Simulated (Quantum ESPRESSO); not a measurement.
# Collinear magnetic orders of Hf3CoO8 (HfO224 Co2 d3p90) with Quantum ESPRESSO, part 2 of 2

Wanted: the moments of Hf3CoO8 (HfO224 Co2 d3p90) and the energy of each order that was tried.

Quantum ESPRESSO 7.5; PBE; plane waves with GBRV 1.5 PBE potentials, no spin-orbit coupling.

So far, absolute magnetization (μB): step 2 (run 1 (ferro ++)) 8.93.

**3. Run 2 (antiferro +−)**

File pw.in:

```
&CONTROL
  calculation = 'scf'
  prefix = 'pwscf'
  outdir = './tmp'
  pseudo_dir = './pseudo'
  disk_io = 'nowf'
/
&SYSTEM
  ibrav = 0
  celldm(1) = 8
  nat = 24
  ntyp = 4
  ecutwfc = 40
  ecutrho = 280
  nbnd = 128
  occupations = 'smearing'
  smearing = 'fd'
  degauss = 0.00367493
  nspin = 2
  starting_magnetization(1) = 0.1765
  starting_magnetization(2) = 0
  starting_magnetization(3) = 0
  starting_magnetization(4) = -0.1765
/
&ELECTRONS
  conv_thr = 4.8d-08
  electron_maxstep = 150
  mixing_beta = 0.3
/
ATOMIC_SPECIES
Co1    58.9332 co_pbe_v1.2.uspp.F.UPF
Hf    178.4900 hf_pbe_v1.uspp.F.UPF
O      15.9990 o_pbe_v1.2.uspp.F.UPF
Co2    58.9332 co_pbe_v1.2.uspp.F.UPF
CELL_PARAMETERS alat
   2.4174321449275    0.0000000000000    0.0000000000000
   0.0000000000000    1.2224165868673    0.0000000000000
  -0.2002908908703    0.0000000000000    1.2339035233316
ATOMIC_POSITIONS crystal
Co1     0.1377500000    0.0397000000    0.2080000000
Hf      0.3622500000    0.5397000000    0.2920000000
Hf      0.3622500000    0.9603000000    0.7920000000
Hf      0.1377500000    0.4603000000    0.7080000000
O       0.0369500000    0.3318000000    0.3466000000
O       0.4630500000    0.8318000000    0.1534000000
O       0.4630500000    0.6682000000    0.6534000000
O       0.0369500000    0.1682000000    0.8466000000
O       0.2244500000    0.7582000000    0.4800000000
O       0.2755500000    0.2582000000    0.0200000000
O       0.2755500000    0.2418000000    0.5200000000
O       0.2244500000    0.7418000000    0.9800000000
Hf      0.6377500000    0.0397000000    0.2080000000
Co2     0.8622500000    0.5397000000    0.2920000000
Hf      0.8622500000    0.9603000000    0.7920000000
Hf      0.6377500000    0.4603000000    0.7080000000
O       0.5369500000    0.3318000000    0.3466000000
O       0.9630500000    0.8318000000    0.1534000000
O       0.9630500000    0.6682000000    0.6534000000
O       0.5369500000    0.1682000000    0.8466000000
O       0.7244500000    0.7582000000    0.4800000000
O       0.7755500000    0.2582000000    0.0200000000
O       0.7755500000    0.2418000000    0.5200000000
O       0.7244500000    0.7418000000    0.9800000000
K_POINTS automatic
3 5 5 0 0 0
```

Launch:

```console
$ OMP_NUM_THREADS=1 mpirun -n 4 pw.x -nk 4 -in pw.in > pw.out
```

The log of the run:

```text
[banner, memory and clock lines left out]
Program PWSCF v.7.5 starts

     bravais-lattice index     =            0
     lattice parameter (alat)  =       8.0000  a.u.
     unit-cell volume          =    1866.9156 (a.u.)^3
     number of atoms/cell      =           24
     number of atomic types    =            4
     number of electrons       =       202.00
     number of Kohn-Sham states=          128
     kinetic-energy cutoff     =      40.0000  Ry
     charge density cutoff     =     280.0000  Ry
     scf convergence threshold =      4.8E-08
     mixing beta               =       0.3000
     number of iterations used =            8  plain     mixing
     Exchange-correlation= SLA  PW   PBE  PBE
                           (   1   4   3   4   0   0   0)

     celldm(1)=   8.000000  celldm(2)=   0.000000  celldm(3)=   0.000000
     celldm(4)=   0.000000  celldm(5)=   0.000000  celldm(6)=   0.000000

     crystal axes: (cart. coord. in units of alat)
               a(1) = (   2.417432   0.000000   0.000000 )
               a(2) = (   0.000000   1.222417   0.000000 )
               a(3) = (  -0.200291   0.000000   1.233904 )

     reciprocal axes: (cart. coord. in units 2 pi/alat)
               b(1) = (  0.413662 -0.000000  0.067147 )
               b(2) = (  0.000000  0.818052 -0.000000 )
               b(3) = (  0.000000  0.000000  0.810436 )

     PseudoPot. # 1 for Co read from file:
     co_pbe_v1.2.uspp.F.UPF
     Pseudo is Ultrasoft + core correction, Zval = 17.0

     PseudoPot. # 2 for Hf read from file:
     hf_pbe_v1.uspp.F.UPF
     Pseudo is Ultrasoft + core correction, Zval = 12.0

     PseudoPot. # 3 for O  read from file:
     o_pbe_v1.2.uspp.F.UPF
     Pseudo is Ultrasoft + core correction, Zval =  6.0

     PseudoPot. # 4 for Co read from file:
     co_pbe_v1.2.uspp.F.UPF
     Pseudo is Ultrasoft + core correction, Zval = 17.0

     atomic species   valence    mass     pseudopotential
     Co1              17.00    58.93320     Co( 1.00)
     Hf               12.00   178.49000     Hf( 1.00)
     O                 6.00    15.99900     O ( 1.00)
     Co2              17.00    58.93320     Co( 1.00)

     Starting magnetic structure
     atomic species   magnetization
     Co1             0.176
     Hf              0.000
     O               0.000
     Co2            -0.176

     No symmetry found

   Cartesian axes

     site n.     atom                  positions (alat units)
         1        Co1    tau(   1) = (   0.2913408   0.0485299   0.2566519  )
         2        Hf     tau(   2) = (   0.8172299   0.6597382   0.3602998  )
         3        Hf     tau(   3) = (   0.7170844   1.1738866   0.9772516  )
         4        Hf     tau(   4) = (   0.1911953   0.5626784   0.8736037  )
         5        O      tau(   5) = (   0.0199033   0.4055978   0.4276710  )
         6        O      tau(   6) = (   1.0886673   1.0168061   0.1892808  )
         7        O      tau(   7) = (   0.9885219   0.8168188   0.8062326  )
         8        O      tau(   8) = (  -0.0802422   0.2056105   1.0446227  )
         9        O      tau(   9) = (   0.4464530   0.9268363   0.5922737  )
        10        O      tau(  10) = (   0.6621176   0.3156280   0.0246781  )
        11        O      tau(  11) = (   0.5619722   0.2955803   0.6416298  )
        12        O      tau(  12) = (   0.3463076   0.9067886   1.2092255  )
        13        Hf     tau(  13) = (   1.5000568   0.0485299   0.2566519  )
        14        Co2    tau(  14) = (   2.0259459   0.6597382   0.3602998  )
        15        Hf     tau(  15) = (   1.9258005   1.1738866   0.9772516  )
        16        Hf     tau(  16) = (   1.3999114   0.5626784   0.8736037  )
        17        O      tau(  17) = (   1.2286194   0.4055978   0.4276710  )
        18        O      tau(  18) = (   2.2973834   1.0168061   0.1892808  )
        19        O      tau(  19) = (   2.1972380   0.8168188   0.8062326  )
        20        O      tau(  20) = (   1.1284739   0.2056105   1.0446227  )
        21        O      tau(  21) = (   1.6551691   0.9268363   0.5922737  )
        22        O      tau(  22) = (   1.8708337   0.3156280   0.0246781  )
        23        O      tau(  23) = (   1.7706882   0.2955803   0.6416298  )
        24        O      tau(  24) = (   1.5550236   0.9067886   1.2092255  )

     number of k points=    38  Fermi-Dirac smearing, width (Ry)=  0.0037
                       cart. coord. in units 2pi/alat
        k(    1) = (   0.0000000   0.0000000   0.0000000), wk =   0.0133333
        k(    2) = (   0.0000000   0.0000000   0.1620872), wk =   0.0266667
        k(    3) = (   0.0000000   0.0000000   0.3241745), wk =   0.0266667
        k(    4) = (   0.0000000   0.1636103   0.0000000), wk =   0.0266667
        k(    5) = (   0.0000000   0.1636103   0.1620872), wk =   0.0266667
        [... 33 further k-points ...]

     Dense  grid:   147633 G-vectors     FFT dimensions: ( 108,  54,  54)

     Smooth grid:    63819 G-vectors     FFT dimensions: (  80,  40,  45)

     Check: negative core charge=   -0.000008
     Generating pointlists ...
     new r_m :   0.1980 (alat units)  1.5841 (a.u.) for type    1
     new r_m :   0.1980 (alat units)  1.5841 (a.u.) for type    2
     new r_m :   0.1980 (alat units)  1.5841 (a.u.) for type    3
     new r_m :   0.1980 (alat units)  1.5841 (a.u.) for type    4

     Initial potential from superposition of free atoms

     starting charge     187.9999, renormalised to     202.0000

     negative rho (up, down):  3.466E-01 3.466E-01
     Starting wfcs are  168 randomized atomic wfcs

     Self-consistent Calculation

     iteration #  1     ecut=    40.00 Ry     beta= 0.30
     Davidson diagonalization with overlap
     ethr =  1.00E-02,  avg # of iterations =  3.1

     negative rho (up, down):  3.378E-01 3.378E-01

     total energy              =   -2026.62296674 Ry
     estimated scf accuracy    <     133.73333872 Ry

     total magnetization       =    -0.00 Bohr mag/cell
     absolute magnetization    =     0.23 Bohr mag/cell

     iteration #  2     ecut=    40.00 Ry     beta= 0.30
     Davidson diagonalization with overlap
     ethr =  1.00E-02,  avg # of iterations =  4.0

     negative rho (up, down):  3.363E-01 3.363E-01

     total energy              =   -2036.37949686 Ry
     estimated scf accuracy    <     402.24496229 Ry

     total magnetization       =     0.00 Bohr mag/cell
     absolute magnetization    =     0.76 Bohr mag/cell

     [... further iterations left out ...]

     iteration # 33     ecut=    40.00 Ry     beta= 0.30
     Davidson diagonalization with overlap
     ethr =  1.73E-10,  avg # of iterations =  1.8

     negative rho (up, down):  3.454E-01 3.454E-01

     total energy              =   -2069.95970847 Ry
     estimated scf accuracy    <       0.00000006 Ry

     total magnetization       =     0.00 Bohr mag/cell
     absolute magnetization    =     8.33 Bohr mag/cell

     iteration # 34     ecut=    40.00 Ry     beta= 0.30
     Davidson diagonalization with overlap
     ethr =  2.74E-11,  avg # of iterations =  1.9

     negative rho (up, down):  3.454E-01 3.454E-01

     Magnetic moment per site  (integrated on atomic sphere of radius R)
     atom   1 (R=0.198)  charge= 14.1827  magn=  2.8646
     atom   2 (R=0.198)  charge=  7.4081  magn=  0.0002
     atom   3 (R=0.198)  charge=  7.4087  magn=  0.0002
     atom   4 (R=0.198)  charge=  7.4098  magn=  0.0011
     atom   5 (R=0.198)  charge=  5.4407  magn=  0.1559
     atom   6 (R=0.198)  charge=  5.6777  magn=  0.0008
     atom   7 (R=0.198)  charge=  5.6757  magn=  0.0129
     atom   8 (R=0.198)  charge=  5.5812  magn=  0.1753
     atom   9 (R=0.198)  charge=  5.5743  magn=  0.1714
     atom  10 (R=0.198)  charge=  5.5840  magn=  0.1889
     atom  11 (R=0.198)  charge=  5.5942  magn=  0.1516
     atom  12 (R=0.198)  charge=  5.5964  magn=  0.1071
     atom  13 (R=0.198)  charge=  7.4081  magn= -0.0002
     atom  14 (R=0.198)  charge= 14.1826  magn= -2.8646
     atom  15 (R=0.198)  charge=  7.4098  magn= -0.0011
     atom  16 (R=0.198)  charge=  7.4087  magn= -0.0002
     atom  17 (R=0.198)  charge=  5.6777  magn= -0.0008
     atom  18 (R=0.198)  charge=  5.4406  magn= -0.1558
     atom  19 (R=0.198)  charge=  5.5812  magn= -0.1752
     atom  20 (R=0.198)  charge=  5.6757  magn= -0.0129
     atom  21 (R=0.198)  charge=  5.5840  magn= -0.1889
     atom  22 (R=0.198)  charge=  5.5743  magn= -0.1714
     atom  23 (R=0.198)  charge=  5.5964  magn= -0.1071
     atom  24 (R=0.198)  charge=  5.5942  magn= -0.1516

     End of self-consistent calculation

     [... lines left out ...]
     the Fermi energy is     9.7234 ev

!    total energy              =   -2069.95970847 Ry
     estimated scf accuracy    <       0.00000002 Ry
     smearing contrib. (-TS)   =      -0.00264054 Ry
     internal energy E=F+TS    =   -2069.95706793 Ry

     The total energy is F=E-TS. E is the sum of the following terms:
     one-electron contribution =    -720.34528007 Ry
     hartree contribution      =     467.76843965 Ry
     xc contribution           =    -636.90298659 Ry
     ewald contribution        =   -1180.47724093 Ry

     total magnetization       =     0.00 Bohr mag/cell
     absolute magnetization    =     8.33 Bohr mag/cell

     convergence has been achieved in  34 iterations
```

Run time: 31 min. Hardware: 4 MPI ranks of Intel Xeon at 2.70GHz, shared host; peak memory 2.9 GiB.

Spin moment in the atom's sphere by atom:

```
atom  spin moment in the atom's sphere (μB)
 Co1                                   2.86
 Hf2                                   0.00
 Hf3                                   0.00
 Hf4                                   0.00
  O5                                   0.16
  O6                                   0.00
  O7                                   0.01
  O8                                   0.18
  O9                                   0.17
 O10                                   0.19
 O11                                   0.15
 O12                                   0.11
Hf13                                   0.00
Co14                                  -2.86
Hf15                                   0.00
Hf16                                   0.00
 O17                                   0.00
 O18                                  -0.16
 O19                                  -0.18
 O20                                  -0.01
 O21                                  -0.19
 O22                                  -0.17
 O23                                  -0.11
 O24                                  -0.15
```

Numbers from this step:

```
smearing term TS       : 0.03593 eV
magnetization          : 0 μB
absolute magnetization : 8.334 μB
final state            : antiferromagnetic
```

**4. Energies of the orders**

An order is kept where moments of 0.15 μB or more survive with the typed signs; meshes match where a doubled cell samples the same k points as the first cell.

Orders:

```
       start        final state  typed order kept  energy over the lowest (meV a seeded atom)  largest site moment (μB)  net moment (μB a cell of the first run)  mesh matched  CPU time (s)
    ferro ++      ferromagnetic               yes                                       53.61                     2.779                                    8.795           yes          4839
antiferro +-  antiferromagnetic               yes                                           0                     2.865                                        0           yes          7430
```

**5. Summary of results**

| Quantity | Value |
| --- | --- |
| lowest state found | antiferromagnetic (from antiferro +-) |
| largest site moment | 2.86 μB |
| next state with moments | ferromagnetic, 53.6 meV a seeded atom higher |

In words: The smearing terms TS of the orders run from 18 to 40 meV a seeded atom, so the differences would change at a smaller width: an order with a larger TS is lowered more by the smearing. Only these 2 starts were compared; other wavevectors, canted and longer-period orders were not. No Hubbard term acts here. In such compounds local and semilocal functionals without one often delocalise the d electrons, and can shrink or lose moments and miss the size, sign and order of the couplings. The smearing term is large for its width, so states at the Fermi level are partly filled: at this level the cell is a metal or has a gap of a few widths at most.

[Logs and program files are shortened in this print: banners, set-up blocks, solver, clock and traceback lines can be left out without a mark of their own.]

[Logs are printed without paths, hosts, clocks, repeated set-up lines and the standing remarks that a program may print on its own settings, such as how far it seeks lower states.]

[Hosts, paths, dates, database ids (printed as entryN), source tags and the programs' standing remarks are cut or masked in the printed files.]

[Where a cell is said to come from a database of computed structures, the database is the Materials Project.]
